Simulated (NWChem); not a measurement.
Molecule: C₃H₆OSi; SMILES C1=C[SiH2]CO1

```xyz
11

C      0.8070     1.1939     0.0000
C      1.3493    -0.0404     0.0000
Si    -0.0431    -1.2536     0.0000
C     -1.2963     0.2032     0.0000
O     -0.5156     1.4078     0.0000
H      1.3645     2.1373     0.0000
H      2.4316    -0.1683     0.0000
H     -0.1657    -2.1342     1.2043
H     -0.1657    -2.1342    -1.2043
H     -1.9478     0.2238     0.8882
H     -1.9478     0.2238    -0.8882
```
Atoms are numbered in this order, from 1.

Computed with NWChem. Medium grid unless said otherwise, to which SCAN and Minnesota functionals are sensitive. All runs use the structure optimised with PBE0/def2-SVP.

For level M06-2X/def2-SVP:

```yaml
highest occupied level (eV): -7.83
orbital gap (eV): 9.07
```

How do the values read with level PBE/def2-SVP instead?


* **highest occupied level (eV)**: -5.40
* **orbital gap (eV)**: 4.75
